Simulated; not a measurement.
These are B3LYP-D3(BJ)/def2-TZVP run with values and carry that method's errors. No frequencies were computed at this level.

Input for the program:
```yaml
crystal:
  periodic: [false, false, false]
  atoms:
    - { symbol: Br, position_ang: [2.055754, -0.386944, -0.198773] }
    - { symbol: Si, position_ang: [-0.000615, -0.001146, 0.602107] }
    - { symbol: Br, position_ang: [-0.692389, 1.973962, -0.197662] }
    - { symbol: Br, position_ang: [-1.362751, -1.585872, -0.205672] }
basis:
  gaussian: { orbitals: def2-tzvp }
hamiltonian:
  xc: b3lyp
  dispersion: d3bj
relax:
  max_steps: 150
magnetization:
  spin_polarized: true
  initial_magnetization: 1
```

Output:

```
Functional definition: B3LYP
1269 factors; integrals over basis functions are off by at most 2.4e-4 eV
mean field evaluation 1: about -218021.6984 eV, gradient 9.6e0 eV
mean field evaluation 2: about -218021.7925 eV, gradient 7.9e0 eV
mean field evaluation 4: about -218022.1699 eV, gradient 6.0e-1 eV
mean field evaluation 8: about -218022.2589 eV, gradient 3.3e-2 eV
mean field evaluation 16: about -218022.2589 eV, gradient 2.0e-5 eV
mean field -218022.25891128 eV, -8012.1702341945 hartree, gradient 2.0e-5 eV, S^2 0.752882; 0 other end points of the search recorded, 0 dependent functions left out
reference -218022.25915803 eV, -8012.1702432626 hartree; 60, 59 occupied and 121, 122 virtual orbitals, 1269 factors
relax step   1: F+E_penalty+E_count = -218022.65389121 eV  Δ(F+E_penalty+E_count) = +0.000e0 eV  max|allowed force component| = 3.861e-1 eV/Å  Δτ_max = 0.0000 Å  (30 SCF iters, accepted)
these checks for a lower state are left out or cut short: starts, cluster_reference, orbital_swaps, neighbouring_geometries, increment
1269 factors; integrals over basis functions are off by at most 2.4e-4 eV
mean field -218022.27776333 eV, -8012.1709269947 hartree, gradient 1.5e-5 eV, S^2 0.752838; 0 other end points of the search recorded, 0 dependent functions left out
reference -218022.27801132 eV, -8012.1709361080 hartree; 60, 59 occupied and 121, 122 virtual orbitals, 1269 factors
relax step   2: F+E_penalty+E_count = -218022.66724686 eV  Δ(F+E_penalty+E_count) = -1.336e-2 eV  max|allowed force component| = 7.761e-2 eV/Å  Δτ_max = 0.0646 Å  (32 SCF iters, accepted)
these checks for a lower state are left out or cut short: starts, cluster_reference, orbital_swaps, neighbouring_geometries, increment
1269 factors; integrals over basis functions are off by at most 2.4e-4 eV
mean field -218022.27735356 eV, -8012.1709119358 hartree, gradient 1.5e-5 eV, S^2 0.752807; 0 other end points of the search recorded, 0 dependent functions left out
reference -218022.27760122 eV, -8012.1709210372 hartree; 60, 59 occupied and 121, 122 virtual orbitals, 1269 factors
relax step   3: F+E_penalty+E_count = -218022.66840953 eV  Δ(F+E_penalty+E_count) = -1.163e-3 eV  max|allowed force component| = 1.290e-2 eV/Å  Δτ_max = 0.0096 Å  (35 SCF iters, accepted)
these checks for a lower state are left out or cut short: starts, cluster_reference, orbital_swaps, neighbouring_geometries, increment
1269 factors; integrals over basis functions are off by at most 2.4e-4 eV
mean field evaluation 32: about -218022.1893 eV, gradient 3.0e-1 eV
mean field -218022.27717006 eV, -8012.1709051926 hartree, gradient 1.8e-5 eV, S^2 0.752798; 0 other end points of the search recorded, 0 dependent functions left out
reference -218022.27741768 eV, -8012.1709142923 hartree; 60, 59 occupied and 121, 122 virtual orbitals, 1269 factors
relax step   4: F+E_penalty+E_count = -218022.66842976 eV  Δ(F+E_penalty+E_count) = -2.023e-5 eV  max|allowed force component| = 1.576e-3 eV/Å  Δτ_max = 0.0011 Å  (27 SCF iters, accepted)
1269 factors; integrals over basis functions are off by at most 2.4e-4 eV
mean field -218022.27717006 eV, -8012.1709051926 hartree, gradient 1.8e-5 eV, S^2 0.752798; 1 other end points of the search recorded, 0 dependent functions left out
reference -218022.27741768 eV, -8012.1709142923 hartree; 60, 59 occupied and 121, 122 virtual orbitals, 1269 factors
Total energy: -218022.66867738 eV, -8012.1852928210 hartree
Atom 0 at     2.076476    -0.390738    -0.180447 Å, force     0.000941    -0.000185    -0.000521 eV/Å
Atom 1 at    -0.000707    -0.001094     0.547078 Å, force     0.000014     0.000006     0.001576 eV/Å
Atom 2 at    -0.699180     1.993985    -0.179288 Å, force    -0.000327     0.000906    -0.000523 eV/Å
Atom 3 at    -1.376589    -1.602152    -0.187343 Å, force    -0.000628    -0.000728    -0.000532 eV/Å
Dipole moment:    -0.000134    -0.000212     0.104945 e Å
```

Cost: about 120 core-seconds (a rough figure).
